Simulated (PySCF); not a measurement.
PySCF input file for SiClI₃, SMILES Cl[Si](I)(I)I, C-PCM-PBE0/def2-SVP. The structure is a stationary point at PBE-D3(BJ)/def2-SVP. The def2 effective core potentials stand for the cores of I; spin–orbit coupling is left out.

```python
import numpy as np
from pyscf import gto, scf, dft
from pyscf.solvent import pcm

mol = gto.M(
    atom='''
    Cl    0.00000001    0.00000001    2.54919154
    Si   -0.00000000    0.00000000    0.47874650
    I    -2.01256596   -1.16195550   -0.31470885
    I    -0.00000000    2.32391100   -0.31470885
    I     2.01256596   -1.16195550   -0.31470885
    ''',
    basis='def2-SVP',
    ecp={'I': 'def2-svp'},
    charge=0,
    spin=0,
    max_memory=1600,
    verbose=3,
)
mf = dft.RKS(mol, xc='pbe0').density_fit(auxbasis='def2-universal-jkfit')
mf.grids.level = 3
mf.conv_tol = 1e-9
mf.max_cycle = 100
mf.kernel()
res = {}
for name, eps in {'water': 78.355, 'methanol': 32.613, 'N,N-dimethylformamide': 37.219}.items():
    s = mf.PCM()
    s.with_solvent.method, s.with_solvent.eps, s.with_solvent.lebedev_order = 'C-PCM', eps, 29
    s.kernel(mf.make_rdm1())
    res[name] = (s.e_tot, eps, s.dip_moment(), s.mo_energy, s.converged)
    print(f'{name}: electrostatic solvation free energy {(s.e_tot - mf.e_tot) * 627.509474:.3f} kcal/mol')
```

It prints:

```
converged SCF energy = -1642.49614951452

WARN: PCM is an experimental feature. It is still in testing.
Features and APIs may be changed in the future.

converged SCF energy = -1642.49851737675
Dipole moment(X, Y, Z, Debye): -0.00000,  0.00037, -0.73368
water: electrostatic solvation free energy -1.486 kcal/mol

WARN: PCM is an experimental feature. It is still in testing.
Features and APIs may be changed in the future.

converged SCF energy = -1642.49847229249
Dipole moment(X, Y, Z, Debye): -0.00000,  0.00036, -0.72837
methanol: electrostatic solvation free energy -1.458 kcal/mol

WARN: PCM is an experimental feature. It is still in testing.
Features and APIs may be changed in the future.

converged SCF energy = -1642.49848184205
Dipole moment(X, Y, Z, Debye): -0.00000,  0.00036, -0.72949
N,N-dimethylformamide: electrostatic solvation free energy -1.464 kcal/mol
```

The calculation finished and met its thresholds.

Cost: around 60 core-seconds (rough).
